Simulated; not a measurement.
Input and output of a self-consistent single point for LaMg6Cr (Amm2, 8 atoms in the cell) (unnamed code)

Method of the run: PBEsol, default PAW files made with PBE (plane waves; the unnamed code).

The input file:

Input for the unnamed code:
```yaml
crystal:
  lattice:
    - [5.30964500, 0.00000000, 0.00000000]
    - [0.00000000, 3.29585400, 5.87666200]
    - [0.00000000, -3.29585400, 5.87666200]
  atoms:
    - { symbol: La, position: [0.50000000, 0.16708000, 0.16708000] }
    - { symbol: Mg, position: [0.50000000, 0.66277000, 0.17379000] }
    - { symbol: Mg, position: [0.50000000, 0.17379000, 0.66277000] }
    - { symbol: Mg, position: [0.00000000, 0.81883000, 0.34615000] }
    - { symbol: Mg, position: [0.00000000, 0.34615000, 0.81883000] }
    - { symbol: Mg, position: [0.00000000, 0.33816000, 0.33816000] }
    - { symbol: Mg, position: [0.00000000, 0.82885000, 0.82885000] }
    - { symbol: Cr, position: [0.50000000, 0.66437000, 0.66437000], spin: 3.0 }
basis:
  ecutwfc: 420.0 eV
kpoints:
  mp_grid:
    grid: [4, 3, 3]
hamiltonian:
  xc: pbesol
  pseudopotentials:
    kind: paw
magnetization:
  spin_polarized: true
scf:
  occupations:
    method: fermi_dirac
    width: 0.1 eV
output:
  forces: true
  eigenvalues: true
  stress: true
```

Output (repeated stretches shortened):

```
WARN dft: RAYON_NUM_THREADS=1 ignored (pool sized by the plan → 1); use --threads N
Pseudopotentials: kind: paw
Pseudopotential: La, paw, valence charge 11
Pseudopotential: Mg, paw, valence charge 10
Pseudopotential: Cr, paw, valence charge 14
Crystal: 8 atoms, lattice volume = 205.681 Å³
Basis set: ecut = 420 eV, 4025 PW (Γ), exchange–correlation on 72×96×96 points (8 copies of the dense FFT grid, shifted against one another)
Bands: 53, of which v1, the nominal top of the filled ones, is band 43 counted from 1 (42 counted from 0)
Symmetry: 4 space group operations
Space group: Amm2 (ITA 38), of the structure as read, at distance tolerance 5.9e-5 Å
Magnetic group: BNS 38.187 (UNI 285), of the structure as read, at distance tolerance 5.9e-5 Å
k-points: 12 of 36 (time reversal used)
PAW frozen core: La, regenerated for the run's functional, and the local potential with it
PAW frozen core: Mg, regenerated for the run's functional, and the local potential with it
PAW frozen core: Cr, regenerated for the run's functional, and the local potential with it
Initial density: superposition of atomic densities (chi_scale 0.1, normalization cell)
Starting moments: Σ|m| = 3 μB on 1 of 8 sites
Initial wavefunctions: pseudopotential atomic-orbital guess
Eigensolver: davidson
Functional: x = pbesol(κ = 0.804, μ = 0.12345679012345678), c = pbesol(β = 0.046)
SCF iter   1: F=—  HF=-20979.658218 eV  |F-HF|=—  |Δ(HF+E_count)|=         —  Δρ=3.42e-2 (↑3.19e-2 ↓3.42e-2)  dr2=1.69e1  dr2_m=5.45e-2  M=3.895 μB ∫|m|=4.023 μB  β_m=0.30  ethr=3.10e-3  ⟨swp⟩=6.3  Hψ=4415  notcnv=0
Mixer restart at iter 1: flushing history
all-band conjugate gradients solve this SCF's bands
preconditioner: auto → Kerker (q_TF=auto, 2.355 Å⁻¹)
spin=Collinear: Kerker preconditioning applied to the charge; magnetization (m = ρ↑ − ρ↓) channel mixes plain (no charge-response kernel on spin).
SCF iter   2: F=—  HF=-20981.680807 eV  |F-HF|=—  |Δ(HF+E_count)|=    2.02e0  Δρ=3.13e-2 (↑3.13e-2 ↓2.29e-2)  dr2=3.01e0  dr2_m=1.20e0  M=4.286 μB ∫|m|=4.546 μB  β_m=0.31  ethr=3.10e-3  ⟨swp⟩=4.0  Hψ=3056  notcnv=0
SCF iter   3: F=—  HF=-20981.326427 eV  |F-HF|=—  |Δ(HF+E_count)|=   3.54e-1  Δρ=1.95e-2 (↑1.95e-2 ↓1.71e-2)  dr2=1.77e0  dr2_m=5.23e-1  M=4.239 μB ∫|m|=4.560 μB  β_m=0.33  ethr=3.10e-3  ⟨swp⟩=2.7  Hψ=1703  notcnv=0
SCF iter   4: F=—  HF=-20981.036888 eV  |F-HF|=—  |Δ(HF+E_count)|=   2.90e-1  Δρ=9.80e-3 (↑9.80e-3 ↓9.23e-3)  dr2=6.20e-1  dr2_m=1.34e-1  M=4.225 μB ∫|m|=4.662 μB  β_m=0.60  ethr=2.08e-3  ⟨swp⟩=2.8  Hψ=1741  notcnv=0
SCF iter   5: F=—  HF=-20980.884151 eV  |F-HF|=—  |Δ(HF+E_count)|=   1.53e-1  Δρ=1.68e-3 (↑1.68e-3 ↓8.21e-4)  dr2=1.17e-2  dr2_m=1.22e-3  M=4.213 μB ∫|m|=4.826 μB  β_m=0.80  ethr=7.29e-4  ⟨swp⟩=3.3  Hψ=2126  notcnv=0
SCF iter   6: F=—  HF=-20980.888335 eV  |F-HF|=—  |Δ(HF+E_count)|=   4.18e-3  Δρ=1.53e-3 (↑1.53e-3 ↓2.95e-4)  dr2=7.12e-3  dr2_m=1.22e-3  M=4.201 μB ∫|m|=4.819 μB  β_m=0.90  ethr=1.38e-5  ⟨swp⟩=2.0  Hψ=1883  notcnv=0
SCF iter   7: F=—  HF=-20980.888686 eV  |F-HF|=—  |Δ(HF+E_count)|=   3.51e-4  Δρ=3.23e-4 (↑3.23e-4 ↓9.23e-5)  dr2=4.47e-4  dr2_m=5.98e-5  M=4.204 μB ∫|m|=4.815 μB  β_m=0.89  ethr=8.37e-6  ⟨swp⟩=2.0  Hψ=1504  notcnv=0
SCF iter   8: F=—  HF=-20980.888610 eV  |F-HF|=—  |Δ(HF+E_count)|=   7.59e-5  Δρ=6.99e-5 (↑6.99e-5 ↓5.54e-5)  dr2=3.39e-5  dr2_m=9.59e-7  M=4.206 μB ∫|m|=4.814 μB  β_m=0.95  ethr=5.26e-7  ⟨swp⟩=2.0  Hψ=1645  notcnv=0
SCF iter   9: F=—  HF=-20980.888631 eV  |F-HF|=—  |Δ(HF+E_count)|=   2.06e-5  Δρ=3.77e-5 (↑3.77e-5 ↓1.20e-5)  dr2=8.30e-6  dr2_m=4.67e-7  M=4.207 μB ∫|m|=4.813 μB  β_m=0.97  ethr=3.99e-8  ⟨swp⟩=2.0  Hψ=1647  notcnv=0
SCF iter  10: F=—  HF=-20980.888631 eV  |F-HF|=—  |Δ(HF+E_count)|=   5.88e-7  Δρ=1.25e-5 (↑1.25e-5 ↓3.94e-6)  dr2=8.50e-7  dr2_m=5.88e-8  M=4.208 μB ∫|m|=4.813 μB  β_m=0.96  ethr=9.77e-9  ⟨swp⟩=2.0  Hψ=1496  notcnv=0
SCF iter  11: F=—  HF=-20980.888631 eV  |F-HF|=—  |Δ(HF+E_count)|=   1.80e-8  Δρ=5.57e-6 (↑5.57e-6 ↓1.30e-6)  dr2=1.25e-7  dr2_m=1.24e-8  M=4.208 μB ∫|m|=4.813 μB  β_m=0.92  ethr=1.00e-9  ⟨swp⟩=2.0  Hψ=2330  notcnv=0
SCF iter  12: F=—  HF=-20980.888631 eV  |F-HF|=—  |Δ(HF+E_count)|=  1.42e-10  Δρ=4.00e-7 (↑4.00e-7 ↓2.96e-7)  dr2=1.47e-9  dr2_m=6.25e-11  M=4.208 μB ∫|m|=4.813 μB  β_m=0.96  ethr=1.47e-10  ⟨swp⟩=2.0  Hψ=1516  notcnv=0
SCF iter  13: F=-20980.888631 eV  HF=-20980.888631 eV  |F-HF|=2.73e-10  |Δ(HF+E_count)|=  3.17e-10  Δρ=2.80e-7 (↑2.80e-7 ↓1.02e-7)  dr2=2.56e-10  dr2_m=2.19e-11  M=4.208 μB ∫|m|=4.813 μB  ethr=1.73e-12  ⟨swp⟩=3.4  Hψ=4388  notcnv=0
SCF 1 converged in 13 iterations: F = -20980.888631 eV  dr2 = 2.56e-10
SCF converged after 13 iterations
Magnetization: 4.2079 μB (44.6039 up, 40.3961 down)
Absolute magnetization: 4.8165 μB (∫|ρ↑−ρ↓|, with the PAW one-centre terms)
Spin contamination: 0.4854 ħ² per cell (⟨S²⟩ above its minimum at these occupations)
Per-site moments (μB) at R_I (Å): [(-0.018423026339158325, 1.3596032606909738), (-0.017368936396424776, 1.3295755183589997), (-0.017368936396426393, 1.3295755183589997), (-0.017058487761475855, 1.285254521694), (-0.017058487761475772, [...]
Free energy (F): -20980.888631 eV
Harris-Foulkes:  -20980.888631 eV  (|F-HF|=2.73e-10)
Internal energy: -20980.713888 eV  (E = F + TS)
E sigma→0 (E₀):  -20980.801260 eV
Entropy (-TS):   -0.174743 eV (-21.843 meV/atom)
Fermi energy:    6.527944 eV
--- Per-component energies (eV) ---
  E_band       = -2487.692747
  E_kinetic    = 978.604352
  E_local      = -12187.898692  (includes V_loc(G=0)·N_el)
  E_nonlocal   = 761.776017
  E_hartree    = 4485.141125
  E_xc         = -440.066457
  E_vxc        = -536.046579  (∫ρ·V_xc dr)
  E_paw        = -8189.298602  (= ΣΔE_a)
  E_vpaw       = -474.409633  (= ΣTr[D̂ρ^β])
  E_aug_tail   = 0.000344  (compensation charges beyond the density's cutoff)
  E_ewald      = -6389.654657
  E_core_change = 0.682683  (= ΣΔE_core)
  E_smearing   = -0.174743  (= −TS)
  E_closure    = 0.000000  (closes the sum)
  Σ components = -20980.888631   (vs F -20980.888631, Δ=0.00e0)
--- Forces (eV/Å), atoms counted from 1 ---
  atom   1  La     0.00000000     0.00000000     0.01494770
  atom   2  Mg     0.00000000    -0.03555887     0.06532761
  atom   3  Mg     0.00000000     0.03555887     0.06532761
  atom   4  Mg     0.00000000    -0.02569328     0.06314551
  atom   5  Mg     0.00000000     0.02569328     0.06314551
  atom   6  Mg     0.00000000     0.00000000    -0.04317536
  atom   7  Mg     0.00000000     0.00000000    -0.15133290
  atom   8  Cr     0.00000000     0.00000000    -0.07738653
  max |Σ_I F_I| component: 8.47e-7 eV/Å
--- Stress (GPa, compression-positive) ---
       -2.831309       0.000000       0.000000
        0.000000      -2.794466       0.000000
        0.000000       0.000000      -2.739103
  P = ⅓ Tr σ = -2.7883 GPa (-27.883 kbar)
  The stress holds the Pulay correction. Without it, at fixed plane waves, as pw.x and ABINIT print it: P = -2.7942 GPa
--- Band table (eV; the first three rows and the last of 24) ---
  k-point 0 ↑: bands = ["-69.5066", "-69.1184", "-69.0197", "-69.0189", "-68.9845", "-68.9839", "-65.9238", "-37.4283", "-37.4028", "-37.3951", "-36.4529", "-36.4476", "-36.4366", "-36.0666", "-36.0636", "-36.0559", "-35.9750", "-35.9696", [...]
  k-point 1 ↑: bands = ["-69.5066", "-69.1184", "-69.0196", "-69.0190", "-68.9844", "-68.9840", "-65.9238", "-37.4283", "-37.4028", "-37.3951", "-36.4529", "-36.4475", "-36.4366", "-36.0665", "-36.0636", "-36.0559", "-35.9737", "-35.9701", [...]
  k-point 2 ↑: bands = ["-69.5066", "-69.1184", "-69.0197", "-69.0189", "-68.9845", "-68.9839", "-65.9238", "-37.4283", "-37.4028", "-37.3951", "-36.4529", "-36.4475", "-36.4366", "-36.0663", "-36.0635", "-36.0559", "-35.9752", "-35.9697", [...]
  k-point 11 ↓: bands = ["-69.5101", "-69.1155", "-69.0246", "-69.0239", "-68.9888", "-68.9884", "-62.2126", "-36.4584", "-36.4512", "-36.4395", "-36.0633", "-36.0605", "-36.0521", "-35.9805", "-35.9762", "-35.9705", "-35.9639", "-35.9574", [...]
```

The run converged in 13 iterations.

The starting cell comes from a database of computed structures (which also holds hypothetical and non-ambient phases and stackings), without a prior relaxation at this level. Its lattice was rescaled by a random factor within 2.5 % of one. With one magnetic atom in the cell only a parallel order is possible. The unnamed code's pressure includes its estimate of the finite-basis (Pulay) stress.
